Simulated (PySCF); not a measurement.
Gas-phase reaction: Au₂ + F₂ ⇌ 2 AuF

Computed with PySCF and rigid-rotor harmonic-oscillator thermochemistry at 1 bar. † marks an energy on the PBE0/def2-TZVP geometry and frequencies; other levels use their own. CCSD(T) freezes the core. All species are closed-shell singlets. B3LYP is the form with VWN-RPA correlation. Au: scalar-relativistic def2 core potential, no spin-orbit coupling. CCSD(T) isn't extrapolated to the basis-set limit; its ΔH°(298 K) is -167.6 kJ in def2-SVP and -193.5 kJ in def2-TZVPP. The harmonic model lacks anharmonicity and excited electronic states, which grow with temperature; levels with a mode under 35 cm⁻¹ are left out. Warning, large T1 diagnostic: Au₂, AuF (CCSD(T)/def2-SVP†, CCSD(T)/def2-TZVPP†).

```
level                ΔE electronic, kJ  ΔH°(298 K), kJ  ΔS°(298 K), J/K  ΔG°(1400 K), kJ
-------------------  -----------------  --------------  ---------------  ---------------
B3LYP/def2-TZVP†                  -195            -197               12             -215
BLYP/def2-TZVP†                   -191            -192               12             -211
CCSD(T)/def2-SVP†                 -166            -168               12             -186
CCSD(T)/def2-TZVPP†               -192            -193               12             -212
M06-2X/def2-TZVP†                 -217            -219               12             -237
PBE/def2-TZVP†                    -180            -181               12             -200
PBE0/def2-TZVP                    -187            -189               12             -207
LDA/def2-TZVP†                    -170            -171               12             -190
ωB97X-V/def2-TZVP†                -227            -229               12             -247
```
ΔH° is lowest at ωB97X-V/def2-TZVP† and highest at CCSD(T)/def2-SVP†. No reference value is set beside these.
